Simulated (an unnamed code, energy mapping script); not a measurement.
## EuIO monolayer: energy mapping under LDA+U (4.8 eV)

Wanted: the magnetic order of EuIO monolayer, its couplings and an estimate of its ordering temperature, by LDA+U (4.8 eV).

Method: LDA with U = 4.8 eV on Eu f, cold occupations, standard search for lower states, D3(BJ) dispersion; plane waves, collinear spin, no spin–orbit coupling, in the unnamed code.

Most raw output is cut from this account.

## Step 1: Starting point

The cell holds 6 atoms: 2 Eu, 2 I and 2 O. Cell: a = 3.993 Å, b = 3.993 Å, c = 20.971 Å, α = 90.0°, β = 90.0°, γ = 90.0°. It derives from EuIO. one layer cut from the bulk crystal, unrelaxed, 15 A of vacuum. Vacuum lies along c.

A spin of about 6 μB marks Eu³⁺ (4f⁶), whose orbital moment cancels the spin once spin–orbit coupling acts (J = 0), so a spin-only order is wrong in kind for the real crystal.

A Hubbard U penalises fractional filling of the shell. It raises the cost of virtual hops to the neighbours, so couplings that rest on such hops usually weaken. Settings are also changed on purpose: cold occupations, standard search for lower states, D3(BJ) dispersion.

## Step 2: Which atoms carry moments

One run in the crystal's own cell, under PBE with U = 5.4 eV on Eu f, shows which elements keep a moment. Transition or f elements with 0.3 μB or more enter the spin model; moments induced on other atoms do not.

input.yaml reads:

```yaml
crystal:
  lattice:
    - [3.993, 0.0, 0.0]
    - [0.0, 3.993, 0.0]
    - [0.0, 0.0, 20.9709]
  atoms:
    - { symbol: Eu, position: [0.0, 0.5, 0.552564], spin: 7.0 }
    - { symbol: Eu, position: [0.5, 0.0, 0.447436], spin: 7.0 }
    - { symbol: I, position: [0.0, 0.5, 0.357638] }
    - { symbol: I, position: [0.5, 0.0, 0.642362] }
    - { symbol: O, position: [0.0, 0.0, 0.5] }
    - { symbol: O, position: [0.5, 0.5, 0.5] }
magnetization:
  spin_polarized: true
kpoints:
  mp_grid: { grid: [7, 7, 1] }
hamiltonian:
  xc: pbe
  hubbard: { sites: [{ species: Eu, l: f, u_eff: 5.4 }] }
scf:
  occupations: { method: fermi_dirac, width: 0.05 }
output:
  eigenvalues: true
```

Run with:

```console
$ dft run input.yaml --threads 2 --pin off --max-ram 5120MiB --backend cpu --events-out ev --progress --plain --runs-dir out
```

Run time: 67 s. Hardware: 2 threads of Arm Neoverse V2, shared host; peak memory 0.81 GiB.

Spin moment in the sphere by atom:

```csv
atom,spin moment in the sphere (μB)
Eu1,5.88
Eu2,5.88
I3,-0.03
I4,-0.03
O5,-0.06
O6,-0.06
```

The run ends ferromagnetic; Eu carries the moments.

## Step 3: Parallel start in cell A (6 atoms)

Each cell gets its own parallel run on the same mesh, so that most of the mesh error cancels in the differences.

input.yaml, as its differences from that of step 2:

```diff
@@ -17,6 +17,8 @@
 hamiltonian:
-  xc: pbe
-  hubbard: { sites: [{ species: Eu, l: f, u_eff: 5.4 }] }
+  xc: lda
+  hubbard: { sites: [{ species: Eu, l: f, u_eff: 4.8 }] }
+  dispersion: d3bj
 scf:
-  occupations: { method: fermi_dirac, width: 0.05 }
+  occupations: { method: cold, width: 0.05 }
+  lower_state_search: standard
 output:
```

Wall time 3.6 min (2 threads); peak memory 0.81 GiB; 6.9 min of CPU time.

Spin moment in the sphere by atom:

```csv
atom,spin moment in the sphere (μB)
Eu1,5.93
Eu2,5.93
I3,-0.08
I4,-0.08
O5,-0.09
O6,-0.09
```

The run ends ferromagnetic.

## Step 4: Compensated +− start in cell A (6 atoms)

This order reverses 4 of the 4 neighbours at 3.58 Å, counted for an average magnetic atom.

input.yaml, as its differences from that of step 3:

```diff
@@ -7,3 +7,3 @@
     - { symbol: Eu, position: [0.0, 0.5, 0.552564], spin: 7.0 }
-    - { symbol: Eu, position: [0.5, 0.0, 0.447436], spin: 7.0 }
+    - { symbol: Eu, position: [0.5, 0.0, 0.447436], spin: -7.0 }
     - { symbol: I, position: [0.0, 0.5, 0.357638] }
```

Run time: 5.3 min. Hardware: 2 threads; peak memory 0.88 GiB; 10 min of CPU time.

Spin moment in the sphere by atom:

```csv
atom,spin moment in the sphere (μB)
Eu1,5.92
Eu2,-5.92
I3,0.06
I4,-0.06
O5,0.00
O6,0.00
```

The run ends antiferromagnetic, 5.17 meV a magnetic atom above the parallel order of its cell.

## Step 5: Run 3 (parallel; cell B, 12 atoms)

A new cell needs its own zero of energy.

input.yaml, the sections that differ from step 4:

```yaml
crystal:
  lattice:
    - [3.993, 3.993, 0.0]
    - [0.0, 7.986, 0.0]
    - [0.0, 0.0, 20.9709]
  atoms:
    - { symbol: Eu, position: [0.0, 0.25, 0.552564], spin: 7.0 }
    - { symbol: Eu, position: [0.0, 0.75, 0.552564], spin: 7.0 }
    - { symbol: Eu, position: [0.5, 0.75, 0.447436], spin: 7.0 }
    - { symbol: Eu, position: [0.5, 0.25, 0.447436], spin: 7.0 }
    - { symbol: I, position: [0.0, 0.25, 0.357638] }
    - { symbol: I, position: [0.0, 0.75, 0.357638] }
    - { symbol: I, position: [0.5, 0.75, 0.642362] }
    - { symbol: I, position: [0.5, 0.25, 0.642362] }
    - { symbol: O, position: [0.0, 0.0, 0.5] }
    - { symbol: O, position: [0.0, 0.5, 0.5] }
    - { symbol: O, position: [0.5, 0.0, 0.5] }
    - { symbol: O, position: [0.5, 0.5, 0.5] }
# magnetization, kpoints, hamiltonian, scf, output: as in step 4
```

Run time: 8.4 min. Hardware: 2 threads; peak memory 2 GiB.

The run was stopped unfinished when the time set aside for it ran out, so what it printed is not taken as a result.

## Step 6: Order 4: parallel, cell C of 12 atoms

The parallel order again, as the reference for this cell.

input.yaml, the sections that differ from step 5:

```yaml
crystal:
  lattice:
    - [3.993, 0.0, 0.0]
    - [0.0, 7.986, 0.0]
    - [0.0, 0.0, 20.9709]
  atoms:
    - { symbol: Eu, position: [0.0, 0.25, 0.552564], spin: 7.0 }
    - { symbol: Eu, position: [0.0, 0.75, 0.552564], spin: 7.0 }
    - { symbol: Eu, position: [0.5, 0.0, 0.447436], spin: 7.0 }
    - { symbol: Eu, position: [0.5, 0.5, 0.447436], spin: 7.0 }
    - { symbol: I, position: [0.0, 0.25, 0.357638] }
    - { symbol: I, position: [0.0, 0.75, 0.357638] }
    - { symbol: I, position: [0.5, 0.0, 0.642362] }
    - { symbol: I, position: [0.5, 0.5, 0.642362] }
    - { symbol: O, position: [0.0, 0.0, 0.5] }
    - { symbol: O, position: [0.0, 0.5, 0.5] }
    - { symbol: O, position: [0.5, 0.25, 0.5] }
    - { symbol: O, position: [0.5, 0.75, 0.5] }
kpoints:
  mp_grid: { grid: [7, 4, 1] }
# magnetization, hamiltonian, scf, output: as in step 5
```

It took 8.4 min on 2 threads; peak memory 2 GiB.

The run was stopped unfinished when the time set aside for it ran out, so what it printed is not taken as a result.

## Step 7: Mapping onto a Heisenberg model

Each energy difference is a sum of couplings weighted by the pairs that the order reverses. A few near shells are fitted to the differences by least squares. Energies are those extrapolated to zero occupation width, not the free energies F.

Energies from the parallel order of the same cell:

```csv
order,atoms,energy (meV a magnetic atom),moments (μB),moments kept as typed,opposed neighbours at 3.58 Å
parallel in cell A,6,0.00,5.93,yes,0
compensated +− in cell A,6,5.17,5.92,yes,4
```

The Heisenberg fit (each pair counts twice, positive J is ferromagnetic):

```csv
pair,distance (Å),neighbours,J (meV)
Eu–Eu,3.58,4,0.646
```

Limits of this fit: the pairs at 3.99 Å are left out of the fit, though near enough to matter; one energy difference fixes this value, which holds the part of every shell that the order reverses; 2 of the orders did not finish or lost their signs.

## Step 8: Results

```json
{
  "lowest order tried": "parallel",
  "largest fitted value, Eu–Eu at 3.58 Å": "0.646 meV"
}
```

Of the orders tried, EuIO monolayer prefers parallel moments under LDA+U (4.8 eV). Orders that were not tried, spirals among them, may lie lower. The one fitted coupling is the Eu–Eu pair at 3.58 Å, ferromagnetic at 0.65 meV, across a ligand at about 104°. The orders also reverse pairs at 6.69 Å, which are not fitted, so the fitted values hold their part too. No fitted order reverses the pairs at 5.65 Å, so their coupling is unknown and is set to zero in the model. 1 energy difference fixes 1 coupling with none to spare, so the fit tests nothing. In the fitted orders moments change by up to 0.15 % against the parallel run of the same cell, so their size stays put. The pairs at 3.99 Å are nearer than the strongest fitted shell or at most 15 % farther, and these orders do not fix their coupling, so no ordering temperature is given. Every order is gapless on its mesh at this level. In a metal exchange reaches farther, and a short model of fixed moments is less apt; where the compound is in fact an insulator, these couplings come from a wrongly metallic state. A spin of about 6 μB marks Eu³⁺ (4f⁶), whose orbital moment cancels the spin once spin–orbit coupling acts (J = 0), so a spin-only order is wrong in kind for the real crystal.

3 further runs of the session are left out of this account and of its counts and ranges: runs hit by known faults of a program or its files, repeats, responses too ill-conditioned to give a U, cells squeezed past sense, harmless faults, or fits whose shells could not be counted again from the structure.

[Logs and program files are shortened in this print: banners, set-up blocks, solver, clock and traceback lines can be left out without a mark of their own.]

[Logs are printed without paths, hosts, clocks, repeated set-up lines and the standing remarks that a program may print on its own settings, such as how far it seeks lower states.]

[Hosts, paths, dates, database ids (printed as entryN), source tags and the programs' standing remarks are cut or masked in the printed files.]

[Where a cell is said to come from a database of computed structures, the database is the Materials Project.]
